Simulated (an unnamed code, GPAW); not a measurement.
# Polarising O/Al(111) with a field along the normal

The dipole of the cell at several fields, atoms fixed. What does the strongest field give, and what length does the slope stand for?

**Method.** GPAW 26.7.0, plane waves (500 eV), PAW setups, PBE, 13×13 mesh, a dipole layer in the vacuum; geometry relaxed without an applied field with the unnamed code. The cell's area is 7.10 Å², and e/ε0 = 180.95 V Å.

The runs, one held back:

| field (V/Å) | dipole (e Å) |
| --- | --- |
| −0.2 | −0.1111 |
| −0.1 | −0.0723 |
| −0.05 | −0.0528 |
| 0.05 | −0.0139 |
| 0.1 | 0.0056 |
| 0.2 | 0.0447 |
| 0.3 | ? |

**Question.** What is the dipole at 0.3 V/Å?

A: A line through the 6 points has the slope α = 0.389 e Å per V/Å and the intercept p₀ = −0.0333 e Å (r.m.s. residual 7.2e−05). At 0.3 V/Å it gives p = −0.0333 + 0.389 × 0.3 = 0.0835 e Å; the run gives 0.0839 e Å, so the response stays linear to 0.3 % of the induced part. Dividing by ε0 and the area: α/(ε0 A) = 0.389 × 180.95 / 7.10 = 9.92 Å, against 7.69 Å between the outer nuclei.

**Limits.** This is the electronic response alone; ions that move would add to it in polar layers. No run was spin-polarised, so magnetic states weren't tested.

Wall times in the study that this comes from, which may hold more runs than are used here (PBE, Al4O, 5 atoms), on shared hosts:

| program | run | k-mesh | cutoff | hardware | runs | wall time |
| --- | --- | --- | --- | --- | --- | --- |
| unnamed code | relaxation of atoms | 13×13×1 | 420 eV | 2 threads of Arm Neoverse V2 | 1 | 38 s |
